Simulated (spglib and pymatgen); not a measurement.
## LiLa4NiO8 in Cmmm

```cif
data_La8Li2Ni2O16
_chemical_formula_sum 'Li2 La8 Ni2 O16'
_space_group_name_H-M_alt 'Cmmm'
_space_group_IT_number 65
_space_group_name_Hall '-C 2 2'
_cell_length_a 5.34911
_cell_length_b 12.86753
_cell_length_c 5.35436
_cell_angle_alpha 90.000
_cell_angle_beta 90.000
_cell_angle_gamma 90.000
loop_
_atom_site_label
_atom_site_type_symbol
_atom_site_symmetry_multiplicity
_atom_site_Wyckoff_symbol
_atom_site_fract_x
_atom_site_fract_y
_atom_site_fract_z
_atom_site_occupancy
Li1 Li 2 b 0.00000 0.50000 0.00000 1
La1 La 4 j 0.50000 0.13674 0.50000 1
La2 La 4 i 0.00000 0.13762 0.00000 1
Ni1 Ni 2 d 0.50000 0.50000 0.50000 1
O1 O 4 j 0.50000 0.32313 0.50000 1
O2 O 4 i 0.00000 0.31952 0.00000 1
O3 O 8 o 0.24557 0.00000 0.25664 1
```

Describe the stacking of atomic layers parallel to (100) and the surface mesh of an ideal cut.

Surface mesh 5.354 Å × 12.868 Å, angle 90.0°, area 68.90 Å². The stacking repeats (up to a lateral shift) every 2.675 Å. Layers (atoms within 0.1 Å grouped), per mesh:

```json
[
 {"layer": "1", "height (Å)": "0.00", "atoms": "La4 Li Ni O4", "gap to next (Å)": "1.34"},
 {"layer": "2", "height (Å)": "1.34", "atoms": "O4", "gap to next (Å)": "1.34"}
]
```

The structure is the DFT-relaxed one (GGA, GGA+U or r2SCAN) of Materials Project entry mp-19445. By spglib and pymatgen, symprec 0.01 Å.
